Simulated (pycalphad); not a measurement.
An equivalent pycalphad script:

```python
from pycalphad import Database, equilibrium, calculate, variables as v
import numpy as np
db = Database('COST507.tdb')
comps = ['AL', 'ZN', 'CU', 'VA']
phases = ['ALCU_DELTA', 'ALCU_EPSILON', 'ALCU_ETA', 'ALCU_PRIME', 'ALCU_THETA', 'ALCU_ZETA', 'BCC_B2', 'CUZN_GAMMA', 'FCC_A1', 'GAMMA_D83', 'GAMMA_H', 'HCP_A3', 'HCP_ZN', 'LIQUID']
eq = equilibrium(db, comps, phases, {v.X('ZN'): 0.0063, v.X('CU'): 0.003, v.T: np.arange(1100, 349, -25), v.P: 101325, v.N: 1}, output=['HM', 'SM'])
```

Computed with pycalphad from the COST 507 light-alloy database (1999), at 1 atm. The database dates from 1999; later assessments differ in places, in temperatures and in the compounds included. The system is extrapolated from its subsystems; higher-order compounds may be missing. Amounts are mole fractions of atoms. Kinetics are ignored, which matters at the lower temperatures.

Results at three of the temperatures:

```
T = 1000.00 K, P = 101325 Pa, N = 1 mol of atoms
G = -43328 J/mol, H = 30902 J/mol, S = 74.23 J/(mol K)  (SER reference)
chemical potentials (J/mol): Al -42752, Zn -93864, Cu -127323
phase             fraction      x(Al)      x(Zn)      x(Cu)
LIQUID              1.0000     0.9907     0.0063     0.0030
```

```
T = 925.00 K, P = 101325 Pa, N = 1 mol of atoms
G = -37872 J/mol, H = 21538 J/mol, S = 64.23 J/(mol K)  (SER reference)
chemical potentials (J/mol): Al -37380, Zn -80396, Cu -111046
phase             fraction      x(Al)      x(Zn)      x(Cu)
FCC_A1              0.6536     0.9950     0.0043   0.000717
LIQUID              0.3464     0.9826     0.0101     0.0073
```

```
T = 350.00 K, P = 101325 Pa, N = 1 mol of atoms
G = -10210 J/mol, H = 1227 J/mol, S = 32.68 J/(mol K)  (SER reference)
chemical potentials (J/mol): Al -10028, Zn -16612, Cu -56715
phase             fraction      x(Al)      x(Zn)      x(Cu)
FCC_A1              0.9911     0.9936     0.0064    2.2e-05
ALCU_THETA          0.0089     0.6667       none     0.3333
```

Changes of the phase set, refined by bisection:

```csv
T (K),phases above,phases below
929.2,liquid,fcc + liquid
909.4,fcc + liquid,fcc
603.0,fcc,ALCU_THETA + fcc
```

Database names, with the compositions (at.%) that they take in these runs: ALCU_THETA: Al 67 Cu 33. FCC_A1 is fcc. An entry "none" or "no" means that the model of the phase leaves that element out.
